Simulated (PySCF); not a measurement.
Gas-phase reaction: S + 2 F → SF₂

Energies from PySCF, thermal terms from the rigid-rotor harmonic-oscillator model, ideal gas at 1 bar. Table values come from the NASA 1993 polynomials. † marks an energy on the PBE0/def2-TZVP geometry and frequencies. Open shells (unrestricted): S (multiplicity 3), F (multiplicity 2); the rest are closed-shell singlets. Spin-orbit splitting is ignored; it lowers the true energy and changes the entropy of S, F. The table's entry may be an old estimate for SF₂ (not checked at source).

PBE0/def2-SVP† gives ΔH°(298 K) = -668.7 kJ.

### Question
What does M06-2X/def2-TZVP† give, and where does the table lie?

### Answer
M06-2X/def2-TZVP†: -729.7 kJ. Table: -732.4 kJ.
